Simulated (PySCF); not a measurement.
AlH2, multiplicity 2. Atoms are numbered in the order given.

```xyz
3

Al     0.0000     0.0000     0.1096
H      0.0000     1.3709    -0.7124
H      0.0000    -1.3709    -0.7124
```
Charge 0, spin multiplicity 2.

Coordinates come from a ωB97X-D3(BJ)/def2-TZVPD optimisation. The spin state was assumed, not searched. The isomer is the one that the SMILES or the coordinates give; other isomers of the formula were not compared.

These are ωB97X/def2-TZVPD run with PySCF values and carry that method's errors.

The molecule is in vacuum.

```json
{
 "total_energy": "-243.55307 hartree",
 "point_group": "C2v",
 "α spin, highest occupied and lowest empty level": "-7.66 and -0.01 eV",
 "β spin, highest occupied and lowest empty level": "-10.81 and -1.09 eV",
 "dipole_moment": "0.38 D",
 "quadrupole, principal values (traceless, Buckingham form, about the centre of nuclear charge)": "-3.45, -2.16, 5.61 D·Å",
 "mean_static_polarisability": "42.8 bohr³ (6.34 Å³)",
 "polarisability_principal_values": "41.4, 42.7, 44.3 bohr³",
 "⟨S²⟩": "0.752 (pure state 0.75)"
}
```
